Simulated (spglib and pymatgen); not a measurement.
# BaCu13 structure problem

The cell below is in an arbitrary setting: basis, origin, orientation and order of atoms are not standard.

```xyz
28
Lattice="3.8087 -6.3608 12.1286 -5.6456 -4.8034 -3.5230 3.9614 -14.4703 13.3812" Properties=species:S:1:pos:R:3 pbc="T T T"
Ba    -1.4185   -11.4888     7.0156
Ba     0.5622   -18.7239    13.7062
Cu     1.6173   -13.6465    13.4078
Cu     3.6795   -13.7782    14.9596
Cu    -0.0291    -9.3974     9.3088
Cu     1.7064    -4.2812     5.6790
Cu    -0.8786    -6.6578     5.1846
Cu    -2.8708   -10.2391     4.2063
Cu     5.3540   -16.2372    19.5675
Cu     1.7187    -7.5986     8.4320
Cu    -0.3284    -8.2678     7.0040
Cu     4.3329   -20.2565    20.5570
Cu     3.2439   -15.5330    16.8059
Cu     3.0705   -17.8108    15.8127
Cu     1.1562    -2.6712     3.8596
Cu     1.1371   -15.7494    12.1619
Cu     2.3822    -9.4761     9.9286
Cu     1.1097   -11.6312     9.2852
Cu     3.4281   -11.9140    13.3267
Cu     0.4563    -5.1529     3.6878
Cu    -0.4282   -15.1064    10.3609
Cu     2.0145   -19.9737    16.5155
Cu     3.6521    -9.6600    12.0828
Cu     1.3611   -13.4954    10.9181
Cu    -2.4089    -7.8712     3.6703
Cu     2.4070   -15.9333    14.3162
Cu     3.1719   -11.7628    10.8369
Cu    -0.9799   -12.7058    10.1604
```

Problem. What is the symmetry of this crystal? Give space group, standard cell and sites.

Solution. Cubic, point group m-3m, Pearson symbol cF112; the primitive cell holds 28 atoms. Sites, in one of the equivalent choices of origin:

Space group Fm-3c (No. 226); a = b = c = 11.607 Å, α = β = γ = 90.00°

```csv
atom,site,symmetry,x,y,z
Ba,8a,432,0.2500,0.2500,0.2500
Cu,8b,m-3.,0.0000,0.0000,0.0000
Cu,96i,m..,0.0000,0.1145,0.1795
```

Coordinates from mp-642 of the Materials Project (computed, not measured). By spglib and pymatgen, symprec 0.01 Å.
